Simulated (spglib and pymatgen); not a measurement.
**Rb6Co2O7 structure problem**

The cell below is in an arbitrary setting: basis, origin, orientation and order of atoms are not standard.

```yaml
crystal:
  lattice:
    - [-8.78475, 4.50430, 6.22086]
    - [6.05185, 4.83307, 5.41870]
    - [-3.20446, 5.91676, -1.27128]
  atoms:
    - { symbol: Co, position: [0.41407, 0.67293, 0.23018] }
    - { symbol: Co, position: [0.19327, 0.17293, 0.95098] }
    - { symbol: Co, position: [0.91407, 0.90653, 0.13198] }
    - { symbol: Co, position: [0.69327, 0.40653, 0.85278] }
    - { symbol: O, position: [0.25937, 0.61063, 0.26488] }
    - { symbol: O, position: [0.05367, 0.03973, 0.04148] }
    - { symbol: O, position: [0.75937, 0.96883, 0.40668] }
    - { symbol: O, position: [0.46237, 0.84063, 0.07558] }
    - { symbol: O, position: [0.64497, 0.23883, 0.00738] }
    - { symbol: O, position: [0.71847, 0.39653, 0.56878] }
    - { symbol: O, position: [0.96237, 0.73883, 0.18998] }
    - { symbol: O, position: [0.21847, 0.18293, 0.18458] }
    - { symbol: O, position: [0.14497, 0.34063, 0.89298] }
    - { symbol: O, position: [0.88887, 0.89653, 0.89838] }
    - { symbol: O, position: [0.84797, 0.46883, 0.81808] }
    - { symbol: O, position: [0.34797, 0.11063, 0.67628] }
    - { symbol: O, position: [0.38887, 0.68293, 0.51418] }
    - { symbol: O, position: [0.55367, 0.53973, 0.04148] }
    - { symbol: Rb, position: [0.90577, 0.11593, 0.55848] }
    - { symbol: Rb, position: [0.52767, 0.09823, 0.81268] }
    - { symbol: Rb, position: [0.84767, 0.25313, 0.11808] }
    - { symbol: Rb, position: [0.40577, 0.46353, 0.82028] }
    - { symbol: Rb, position: [0.57967, 0.98123, 0.27028] }
    - { symbol: Rb, position: [0.34767, 0.32633, 0.37688] }
    - { symbol: Rb, position: [0.02767, 0.48123, 0.32228] }
    - { symbol: Rb, position: [0.20157, 0.96353, 0.52448] }
    - { symbol: Rb, position: [0.75967, 0.75313, 0.70608] }
    - { symbol: Rb, position: [0.25967, 0.82633, 0.96488] }
    - { symbol: Rb, position: [0.70157, 0.61593, 0.26268] }
    - { symbol: Rb, position: [0.07967, 0.59823, 0.76068] }
```

Problem. Reduce this cell to its standard setting and name the space group.

Solution. Monoclinic, point group 2/m, Pearson symbol mP30; the primitive cell holds 30 atoms. Sites, in one of the equivalent choices of origin:

Space group P2₁/c (No. 14); a = 6.848 Å, b = 9.448 Å, c = 11.472 Å, α = γ = 90.00°, β = 124.57°

```json
[
 {"atom": "Rb", "site": "4e", "symmetry": "1", "x": "0.4160", "y": "0.2060", "z": "0.2866"},
 {"atom": "Rb", "site": "4e", "symmetry": "1", "x": "0.0547", "y": "0.1479", "z": "0.4238"},
 {"atom": "Rb", "site": "4e", "symmetry": "1", "x": "0.8037", "y": "0.0260", "z": "0.0585"},
 {"atom": "Co", "site": "4e", "symmetry": "1", "x": "0.6823", "y": "0.3604", "z": "0.1332"},
 {"atom": "O", "site": "2d", "symmetry": "-1", "x": "0.5000", "y": "0.0000", "z": "0.5000"},
 {"atom": "O", "site": "4e", "symmetry": "1", "x": "0.2563", "y": "0.9087", "z": "0.1991"},
 {"atom": "O", "site": "4e", "symmetry": "1", "x": "0.5000", "y": "0.2057", "z": "0.0709"},
 {"atom": "O", "site": "4e", "symmetry": "1", "x": "0.0489", "y": "0.8352", "z": "0.3568"}
]
```

The structure is the DFT-relaxed one (GGA, GGA+U or r2SCAN) of Materials Project entry mp-772572. By spglib and pymatgen, symprec 0.01 Å.
